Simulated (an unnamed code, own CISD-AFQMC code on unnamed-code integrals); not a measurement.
H2Ge, SMILES `[GeH2]` (lower singlet) (charge 0, multiplicity 1). This singlet lies 0.98 eV below the relaxed triplet at the level composite: frozen-core CCSD(T) with HF/cc-pV5Z and the correlation energy extrapolated as X^-3 from cc-pVQZ and cc-pV5Z, plus CCSDT(Q) minus CCSD(T) in cc-pVTZ // PBE0-D3(BJ)/def2-TZVP (unnamed code).

Z-matrix (Å, degrees):
```
Ge
H 1 1.5945
H 1 1.5945 2 90.64
```
Charge 0, spin multiplicity 1.

Frozen-core energies in cc-pVTZ from the unnamed code at a geometry from PBE0-D3(BJ)/def2-TZVP; the HF reference has <S^2> = 0.00 (restricted, and unstable towards unrestricted orbitals) and the T1 diagnostic is 0.011.

```tsv
level	energy (Ha)
HF	-2076.51571
MP2	-2076.69504
CCSD	-2076.71708
CCSD(T)	-2076.72475
```

Estimate the energies of CCSDT, phaseless AFQMC, CISD trial (own CISD-AFQMC code on the unnamed code integrals; ±0.12 mHa) and CCSDT(Q), and give each level's difference from CCSDT(Q).


```tsv
level	energy (Ha)	difference from CCSDT(Q) (mHa)
MP2	-2076.69504	29.89
CCSD	-2076.71708	7.86
CCSD(T)	-2076.72475	0.18
CCSDT	-2076.72511	-0.18
phaseless AFQMC, CISD trial (own CISD-AFQMC code on the unnamed code integrals; ±0.12 mHa)	-2076.72490	0.03
CCSDT(Q)	-2076.72493	0.00
```
